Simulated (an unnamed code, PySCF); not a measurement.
System: Be$_{3}$ (charge 0, singlet). 
Geometry from a B3LYP-D3(BJ)/def2-TZVP (unnamed code) optimisation:
```xyz
3

Be    -1.0880    -0.6418     0.0047
Be     1.0997    -0.6209     0.0289
Be    -0.0117     1.2627    -0.0336
```
Charge 0, spin multiplicity 1.

Property: atomisation energy (electronic, to ground-state atoms), in kJ/mol. Valence correlation only, unless marked. UHF or UKS for open shells. No spin-orbit coupling. Non-relativistic. Basis-set limits of correlation are two-point, X^-3; Hartree-Fock from the larger set. The bracket is a focal-point correction in the basis named. The program attaches cautions to a run behind CCSD/6-31G: large difference. The program attaches cautions to a run behind CCSD(T)/STO-3G: large difference. The program attaches cautions to a run behind RI-MP2/CBS(def2-TZVPPD,def2-QZVPPD)+[CCSD(T)-MP2]/def2-SVPD: large difference.

| level | program | atomisation energy (kJ/mol) | minus last row |
|---|---|---|---|
| HF/def2-TZVPD | PySCF | -8.5 | -115.0 |
| HF/def2-QZVPPD | unnamed code | -3.2 | -109.7 |
| revPBE-D3(BJ)/def2-TZVPD | unnamed code + dftd3 | 178.7 | 72.2 |
| revPBE/def2-TZVPD | unnamed code | 166.6 | 60.1 |
| BP86/def2-TZVPD | PySCF | 168.8 | 62.3 |
| PBE0/def2-TZVPD | unnamed code | 159.3 | 52.8 |
| BHLYP-D4/def2-TZVPD | unnamed code + dftd4 | 95.3 | -11.2 |
| B2GP-PLYP/def2-TZVPD | unnamed code | 103.8 | -2.7 |
| RI-MP2/def2-QZVPP | unnamed code | 117.3 | 10.8 |
| RI-MP2/CBS(def2-TZVPPD,def2-QZVPPD) | unnamed code | 132.9 | 26.4 |
| CCSD/6-31G | unnamed code | -38.9 | -145.4 |
| CCSD(T)/STO-3G | unnamed code | 25.8 | -80.7 |
| CCSD(T)/def2-TZVPPD | unnamed code | 57.6 | -48.9 |
| RI-MP2/CBS(def2-TZVPPD,def2-QZVPPD)+[CCSD(T)-MP2]/def2-SVPD | unnamed code | 72.6 | -33.9 |
| CCSD(T)/CBS(def2-TZVPPD,def2-QZVPPD) | unnamed code | 106.5 | 0.0 |

The Hartree-Fock reference is unstable (checked in the largest basis), which strains HF and MP2. The T1 diagnostic of CCSD in the largest basis is 0.039, which is high, so the coupled-cluster rows are less sure than usual.
